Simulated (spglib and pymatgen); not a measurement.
Sm(GePt)$_{2}$ in Pmn2₁

```cif
data_Ge4Pt4Sm2
_chemical_formula_sum 'Sm2 Ge4 Pt4'
_space_group_name_H-M_alt 'Pmn21'
_space_group_IT_number 31
_space_group_name_Hall 'P 2ac -2'
_cell_length_a 4.37615
_cell_length_b 10.02763
_cell_length_c 4.36281
_cell_angle_alpha 90.000
_cell_angle_beta 90.000
_cell_angle_gamma 90.000
loop_
_atom_site_label
_atom_site_type_symbol
_atom_site_symmetry_multiplicity
_atom_site_Wyckoff_symbol
_atom_site_fract_x
_atom_site_fract_y
_atom_site_fract_z
_atom_site_occupancy
Sm1 Sm 2 a 0.00000 0.74696 0.24986 1
Ge1 Ge 2 a 0.00000 0.13204 0.22366 1
Ge2 Ge 2 a 0.50000 0.49822 0.26926 1
Pt1 Pt 2 a 0.00000 0.37601 0.26968 1
Pt2 Pt 2 a 0.00000 0.00224 0.72153 1
```

Q: Do the factor-group analysis of the Γ-point phonons.

A: Point group mm2, 10 atoms in the primitive cell, 30 modes. Γ = 10A1 + 5A2 + 5B1 + 10B2. Acoustic: A1 + B1 + B2. IR active: 9A1 + 4B1 + 9B2. Raman active: 9A1 + 5A2 + 4B1 + 9B2. Silent: none. (Labels as in phonopy's character tables, standard setting.)

Q: Can this crystal be polar, piezoelectric or chiral, and how many independent tensor components has it?

A: 
| Quantity | Value |
|---|---|
| Point group | mm2 |
| Centre of inversion | no |
| Chiral (Sohncke) group | no |
| Spontaneous polarisation | allowed, components z |
| Dielectric tensor | 3 independent; non-zero ε11, ε22, ε33 |
| Piezoelectric tensor | 5 independent; non-zero d15, d24, d31, d32, d33 |
| Elastic tensor | 9 independent; non-zero C11, C12, C13, C22, C23, C33, C44, C55, C66 |

(Cartesian frame: a along x, b in the xy plane; Voigt indices.)

Coordinates from mp-1079462 of the Materials Project (computed, not measured). (spglib and pymatgen; tolerance 0.01 Å.)
